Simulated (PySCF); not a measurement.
Ligand exchange on a metal centre used in film growth or etching (Mo F-CH3). Gas-phase values, no solvent. One relaxed conformer stands for each flexible species; it need not be the lowest.

The numbers are results of TPSSh-D3(BJ)/def2-TZVP // BP86-D3(BJ)/def2-SVP in PySCF, not measurements. All candidates: neutral, multiplicity 1. 

| Item | Result |
|---|---|
| HOMO | -8.09 eV |
| LUMO | -4.75 eV |
| HOMO–LUMO gap | 3.34 eV |

Task: Name which member has these values.
(A) [Mo(F)4(CH3)2]
(B) [Mo(F)(CH3)5]
(C) [Mo(F)2(CH3)4]
(D) [Mo(F)3(CH3)3]

Result: A, [Mo(F)4(CH3)2]. The others give [Mo(F)2(CH3)4]: -7.35 eV, -3.43 eV, 3.92 eV; [Mo(F)3(CH3)3]: -7.82 eV, -3.96 eV, 3.86 eV; [Mo(F)(CH3)5]: -6.79 eV, -3.02 eV, 3.77 eV
